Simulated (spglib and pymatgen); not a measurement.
This cell was written in a non-standard basis with a shifted origin.

```
Li4Nd3Ge4
1.0
   -7.71224    -0.35219     3.40303
   -6.68582    -2.78905    -4.32485
    8.08955    -2.39541     0.06653
Ge Li Nd
4 4 3
Direct
  0.37071   0.34005   0.74212
  0.65769   0.44174   0.55683
  0.37071   0.96947   0.37154
  0.08373   0.86778   0.55683
  0.19917   0.67498   0.24859
  0.19917   0.29146   0.86507
  0.54225   0.63454   0.86507
  0.54225   0.01806   0.24859
  0.00152   0.28557   0.05683
  0.87071   0.65476   0.55683
  0.73990   0.02395   0.05683
```

Question: What is the symmetry of this crystal? Give space group, standard cell and sites.

Answer: Orthorhombic, point group mmm, Pearson symbol oI22; the primitive cell holds 11 atoms. Sites, in one of the equivalent choices of origin:

Space group Immm (No. 71); a = 4.4418 Å, b = 6.8544 Å, c = 14.7655 Å, α = 90.00°, β = 90.00°, γ = 90.00°

```
atom  site  symmetry       x       y       z
----  ----  --------  ------  ------  ------
Li      8l       m..  0.0000  0.3082  0.3285
Nd      2a       mmm  0.0000  0.0000  0.0000
Nd      4j       mm2  0.0000  0.5000  0.1308
Ge      4h       m2m  0.0000  0.1853  0.5000
Ge      4i       mm2  0.0000  0.0000  0.2130
```

Coordinates from mp-1102842 of the Materials Project (computed, not measured). Worked out with spglib and pymatgen to 0.01 Å.
